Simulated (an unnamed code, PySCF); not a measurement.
System: C₂H₃N (charge 0, singlet). SMILES: [C-]#[N+]C
Geometry from a B3LYP-D3(BJ)/def2-TZVP (unnamed code) optimisation:
```xyz
6

C     -1.1048     0.0069    -0.0265
N      0.3127    -0.0019     0.0075
C      1.4768    -0.0092     0.0354
H     -1.4600    -0.6890    -0.7861
H     -1.4990    -0.2921     0.9445
H     -1.4620     1.0085    -0.2642
```
Charge 0, spin multiplicity 1.

Wanted: vertical ionisation energy (to the doublet state of charge +1; each state is the SCF solution reached for its spin; the molecule has degenerate orbitals, so one determinant may break the symmetry; the UHF <S^2> is 1.17 for the doublet (pure: 0.75); for the doublet T1 is 0.051), in eV. Correlated levels leave the core frozen unless marked. Open shells are spin-unrestricted. Spin-orbit coupling is left out. No relativistic terms. CBS(X,Y): correlation extrapolated as X^-3; Hartree-Fock from the larger set. The bracket is a focal-point correction in the basis named.

```tsv
level	program	vertical ionisation energy (eV)
HF/aug-cc-pVQZ	unnamed code	10.02
SVWN5/def2-TZVPD	unnamed code	11.34
PBE/def2-TZVPD	unnamed code	11.16
r2SCAN/def2-TZVPD	unnamed code	11.10
B3LYP/def2-TZVPD	unnamed code	11.41
PBE0/def2-TZVPD	unnamed code	11.24
BHLYP/def2-TZVPD	unnamed code	11.34
CAM-B3LYP/def2-TZVPD	unnamed code	11.47
wB97X-V/def2-TZVPD	unnamed code	11.50
B2PLYP/def2-TZVPD	unnamed code	11.31
MP2/aug-cc-pVDZ	unnamed code	11.70
MP2/aug-cc-pVTZ	unnamed code	11.92
RI-MP2/aug-cc-pVQZ	unnamed code	12.00
RI-MP2/CBS(aug-cc-pVTZ,aug-cc-pVQZ)	unnamed code	12.06
SCS-MP2/aug-cc-pVDZ	unnamed code	11.83
SCS-MP2/aug-cc-pVTZ	unnamed code	12.10
CCSD/aug-cc-pVTZ	unnamed code	11.22
CCSD(T)/aug-cc-pVDZ	unnamed code	11.11
CCSD(T)/aug-cc-pVTZ	unnamed code	11.28
RI-MP2/CBS(aug-cc-pVTZ,aug-cc-pVQZ)+[CCSD(T)-MP2]/aug-cc-pVDZ	unnamed code	11.47
RI-MP2/CBS(aug-cc-pVTZ,aug-cc-pVQZ)+[CCSD(T)-MP2]/aug-cc-pVTZ	unnamed code	11.43
```

For comparison, minus the highest occupied orbital energy (PySCF): 8.84 eV at PW6B95/def2-TZVPD, 10.14 eV at M06-2X/def2-TZVPD, 10.27 eV at CAM-B3LYP/def2-TZVPD.
